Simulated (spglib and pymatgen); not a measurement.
Space group I4/mmm (No. 139); a = b = 4.295 Å, c = 10.154 Å, α = β = γ = 90.00°

```
atom  site  symmetry       x       y       z
----  ----  --------  ------  ------  ------
Sm      2a     4/mmm  0.0000  0.0000  0.0000
Si      4e       4mm  0.0000  0.0000  0.3862
Au      4d      -4m2  0.0000  0.5000  0.2500
```

Question: Compute the powder pattern for Cu Kα1 radiation (λ = 1.54056 Å).

Answer: Simulated powder pattern, Cu Kα1, λ = 1.54056 Å (kinematic, ideal powder, no thermal factors, no anomalous dispersion; the 30 strongest lines at most, above 1 %, up to 2θ = 90°):

| 2θ (°) | d (Å) | I/Imax (%) | hkl |
|---|---|---|---|
| 17.45 | 5.077 | 23 | (002) |
| 22.46 | 3.955 | 10 | (101) |
| 29.39 | 3.037 | 8.6 | (110) |
| 33.69 | 2.658 | 11 | (103) |
| 34.38 | 2.606 | 100 | (112) |
| 35.33 | 2.539 | 18 | (004) |
| 42.04 | 2.147 | 34 | (200) |
| 45.85 | 1.978 | 8.5 | (202) |
| 46.59 | 1.948 | 13 | (114) |
| 48.18 | 1.887 | 2.9 | (211) |
| 49.61 | 1.836 | 4.6 | (105) |
| 54.15 | 1.692 | 1.7 | (006) |
| 54.92 | 1.670 | 5.5 | (213) |
| 56.05 | 1.639 | 20 | (204) |
| 60.97 | 1.518 | 11 | (220) |
| 62.81 | 1.478 | 16 | (116) |
| 63.95 | 1.455 | 3.3 | (222) |
| 67.01 | 1.395 | 3.7 | (215) |
| 69.11 | 1.358 | 1.7 | (310) |
| 70.83 | 1.329 | 3.1 | (206) |
| 71.50 | 1.318 | 1.2 | (303) |
| 71.91 | 1.312 | 24 | (312) |
| 72.48 | 1.303 | 9.3 | (224) |
| 74.73 | 1.269 | 3.1 | (008) |
| 80.07 | 1.197 | 5.6 | (314) |
| 82.26 | 1.171 | 1.2 | (118) |
| 82.35 | 1.170 | 1.1 | (305) |
| 85.93 | 1.130 | 1.9 | (226) |
| 86.56 | 1.124 | 1.5 | (323) |
| 89.65 | 1.093 | 8.3 | (208) |

The structure is the DFT-relaxed one (GGA, GGA+U or r2SCAN) of Materials Project entry mp-13466. Worked out with spglib and pymatgen to 0.01 Å.
